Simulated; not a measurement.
# Band edges and screening of honeycombs capped by H and H

How do lattice constant, gap, band edges against the vacuum and out-of-plane screening change with the backbone?

**Method.** Plane waves with PAW datasets (the program's set soft_2), PBE with D3(BJ) or D4 dispersion as listed, spin-polarised where a moment is listed. Cell and atoms are relaxed, then single points with 18 Å of vacuum and a dipole correction give the bands along the symmetry path and the vacuum levels; the slope of the dipole p over the fields up to 0.1 V/Å along the normal (atoms held, so electronic screening alone; stronger fields, where run, are left out of the fit) is quoted as p/(ε₀AE), the thickness of a perfect conductor with the same dipole.

Results:

| layer | upper / lower face | dispersion | moment (μB a cell) | a (Å) | gap (eV) | ionisation energy (eV) | affinity (eV) | work function (eV) | vacuum step (eV) | outer atoms apart (Å) | equivalent conductor (Å) |
| --- | --- | --- | --- | --- | --- | --- | --- | --- | --- | --- | --- |
| H-BN-H chair | H / H | D3 | - | 2.58 | 2.85 | 8.20 | 5.35 | - | +4.44 | 2.75 | 3.44 |
| H-SiC-H chair | H / H | D3 | - | 3.11 | 3.74 | 6.24 | 2.49 | - | +1.76 | 3.18 | 3.41 |
| H-GaN-H chair | H / H | D3 | - | 3.21 | 2.98 | 7.44 | 4.46 | - | +3.31 | 3.29 | 3.44 |
| H-GeGe-H chair | H / H | D3 | - | 4.04 | 1.11 | 4.89 | 3.78 | - | 0.00 | 3.84 | 3.82 |
| H-GaAs-H chair | H / H | D3 | - | 4.04 | 1.77 | 5.91 | 4.13 | - | +1.26 | 3.87 | 3.81 |
| H-SnSn-H chair | H / H | D3 | - | 4.68 | 0.52 | 4.96 | 4.44 | - | 0.00 | 4.30 | 4.05 |

**Answer.** The rows are sorted by lattice constant, from 2.58 Å (H-BN-H chair) to 4.68 Å (H-SnSn-H chair). All of the 6 layers have a gap over 0.05 eV, from 0.52 eV (H-SnSn-H chair) to 3.74 eV (H-SiC-H chair). The equivalent conductor thickness less the distance between the outer atoms runs from −0.3 to +0.7 Å. Among these the gap falls closely with the lattice constant (correlation −0.88). Ionisation energies on the upper face run from 4.89 eV (H-GeGe-H chair) to 8.20 eV (H-BN-H chair). Layers without a mirror or inversion between their faces carry a dipole and a step between the vacuum levels, largest in H-BN-H chair, 4.44 eV.

**Limits.** PBE gaps usually lie under quasiparticle gaps, and spin-orbit coupling and excitons are left out. The layers are built from prototypes, and no phonons were run to test their stability; OH-capped layers and open-shell layers run without spin are not listed. Edges and work functions are for the upper face; the vacuum step is the upper vacuum level less the lower. In the names of the capped layers the first cap sits on the first backbone element, on the upper face. The table is a selection: not every member that was run is listed.

Wall times in the study that this comes from, which may hold more runs than are used here (PBE-D3(BJ), 4 atoms, cutoff 420 eV), on shared hosts:

| run | formula | k-mesh | hardware | runs | wall time |
| --- | --- | --- | --- | --- | --- |
| cell relaxation | BH2N | 12×12×1 | 2 threads of AMD EPYC 9R45 (Zen 5) | 1 | 5.8 s |
| SCF, bands and DOS | BH2N | 18×18×1 | 2 threads of AMD EPYC 9R45 (Zen 5) | 1 | 1.4 s |
| SCF and bands | BH2N | 18×18×1 | 2 threads of AMD EPYC 9R45 (Zen 5) | 2 | 1.5 s each |
| cell relaxation | SiH2C; GaH2N | 12×12×1 | 2 threads of Arm Neoverse V2 | 2 | 16 to 31 s each |
| SCF, bands and DOS | SiH2C; GaH2N | 18×18×1 | 2 threads of Arm Neoverse V2 | 2 | 5.3 to 9.5 s each |
| SCF and bands | SiH2C; GaH2N | 18×18×1 | 2 threads of Arm Neoverse V2 | 4 | 5.6 to 11 s each |
| cell relaxation | GeH; GaAsH2 | 12×12×1 | 2 threads of Arm Neoverse V1 | 2 | 31 to 64 s each |
| SCF, bands and DOS | GeH; GaAsH2 | 12×12×1 | 2 threads of Arm Neoverse V1 | 2 | 10 to 11 s each |
| SCF and bands | GeH; GaAsH2 | 12×12×1 | 2 threads of Arm Neoverse V1 | 4 | 11 to 12 s each |
| cell relaxation | SnH | 12×12×1 | 2 threads of Intel Xeon Platinum 8559C (Emerald Rapids) | 1 | 38 s |
| SCF, bands and DOS | SnH | 12×12×1 | 2 threads of Intel Xeon Platinum 8559C (Emerald Rapids) | 1 | 8.2 s |
| SCF and bands | SnH | 12×12×1 | 2 threads of Intel Xeon Platinum 8559C (Emerald Rapids) | 2 | 8.4 to 8.5 s each |
